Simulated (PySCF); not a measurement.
Gas-phase reaction: AlCl3 + 4 H + 2 AlH = 3 AlH2Cl

Method: PySCF energies plus ideal-gas RRHO corrections (1 bar). † marks an energy on the PBE0/def2-TZVP geometry and frequencies; other levels use their own. MP2 and CCSD(T) freeze the core. 6-31G* has spherical d functions here. Open shells (unrestricted): H (multiplicity 2); the rest are closed-shell singlets. AlH2Cl: computed as isolated molecules; such fragments, hydroxides, amides, oligomers or adducts are transient or little studied in the gas. MP2 isn't extrapolated to the basis-set limit. CCSD(T) isn't extrapolated to the basis-set limit.

| level | ΔH°(298 K), kJ |
|---|---|
| CCSD(T)/def2-SVP† | -1084 |
| HF/6-31G* | -925 |
| M06-2X/def2-TZVP† | (withheld) |
| MP2/def2-TZVPP† | (withheld) |
| ωB97M-V/def2-TZVP† | -1126 |

Task: What belongs in the gaps?

Result: 
- M06-2X/def2-TZVP†, ΔH°(298 K), kJ: -1104
- MP2/def2-TZVPP†, ΔH°(298 K), kJ: -1102
